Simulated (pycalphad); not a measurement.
CALPHAD calculation (pycalphad, COST 507 light-alloy database (1999)), 1 atm. These are 1990s assessments: newer ones move some temperatures and phases. Amounts are mole fractions of atoms.

Give the equilibrium state of Al-10.14Fe (wt.%) at 627 °C.

fcc, fraction 0.782, with 0.03 Fe wt.%; AL13FE4, fraction 0.218, with 39.1 Fe wt.%.

Give the equilibrium state of Al-10.14Fe (wt.%) at 877 °C.

liquid, fraction 0.974, with 9.2 Fe wt.%; AL13FE4, fraction 0.026, with 39.5 Fe wt.%.

Database names, with the compositions (at.%) that they take in these runs: AL13FE4: Al 76 Fe 24.
